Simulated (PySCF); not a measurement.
Gas-phase reaction: BH2F + 3 BF3 ⇌ 4 BF2 + 2 HF

Method: PySCF energies plus ideal-gas RRHO corrections (1 bar). † marks an energy on the PBE0/def2-TZVP geometry and frequencies; other levels use their own. CCSD(T) freezes the core. 6-31G* has spherical d functions here. Open shells (unrestricted): BF2 (multiplicity 2); the rest are closed-shell singlets. B3LYP is the form with VWN-RPA correlation. BH2F: computed as isolated molecules; such fragments, hydroxides, amides, oligomers or adducts are transient or little studied in the gas. CCSD(T) isn't extrapolated to the basis-set limit; its ΔH°(298 K) is 1228.8 kJ in def2-SVP and 1176.0 kJ in def2-TZVPP. The harmonic model lacks anharmonicity and excited electronic states, which grow with temperature; levels with a mode under 35 cm⁻¹ are left out.

ΔH° and ΔS° at 298 K: B3LYP/6-31G* 1293 kJ, 348 J/K; BLYP/def2-TZVP† 1117 kJ, 347 J/K; CCSD(T)/def2-SVP† 1229 kJ, 347 J/K; HF/def2-TZVP† 1044 kJ, 347 J/K.

**Question.** With the heat capacities included, give log10 K (1 bar) at 500, 1200, 1400, 1800, 2500 K from B3LYP/6-31G*, BLYP/def2-TZVP†, CCSD(T)/def2-SVP†, HF/def2-TZVP†.

**Answer.** 
```tsv
T (K)	B3LYP/6-31G*	BLYP/def2-TZVP†	CCSD(T)/def2-SVP†	HF/def2-TZVP†
500	-116.8	-98.4	-110.1	-90.8
1200	-37.8	-30.3	-35.1	-27.1
1400	-29.8	-23.4	-27.5	-20.6
1800	-19.2	-14.2	-17.5	-12.1
2500	-8.9	-5.4	-7.7	-3.9
```
